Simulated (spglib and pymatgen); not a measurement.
Film: NdSnPt, Pnma (No. 62), a = 7.4635 Å, b = 4.6292 Å, c = 8.0602 Å, α = β = γ = 90.00°.

Substrate: GaAs, F-43m (No. 216), a = b = c = 5.7502 Å, α = β = γ = 90.00°; face (110).

Question: How well do low-index faces of NdSnPt match GaAs (110)? Give a small common cell within about 3 % in length and 1 % in angle.

Answer: This is not unique; one that fits is lattice matching after Zur and McGill, cells up to 250 Å², about 3 % in length and 1 % in angle, strain as put on the film; geometry alone, chemistry at the interface ignored.

| film face | film meshes | substrate meshes | area (Å²) | side 1 (Å) | side 2 (Å) | angle (°) | strain 1 (%) | strain 2 (%) |
|---|---|---|---|---|---|---|---|---|
| (100) | 5 | 8 | 187.0 | 12.20 | 16.26 | 70.5 | -0.6 | +1.3 |
| (010) | 3 | 8 | 187.0 | 8.13 | 23.00 | 90.0 | +0.9 | +2.7 |
| (001) | none | – | – | – | – | – | – | – |
| (110) | 2 | 6 | 140.3 | 8.13 | 17.25 | 90.0 | +0.9 | -1.8 |

GaAs: Structure: Materials Project mp-2534, relaxed with DFT.

The structure is the DFT-relaxed one (GGA, GGA+U or r2SCAN) of Materials Project entry mp-20347. By spglib and pymatgen, symprec 0.01 Å.
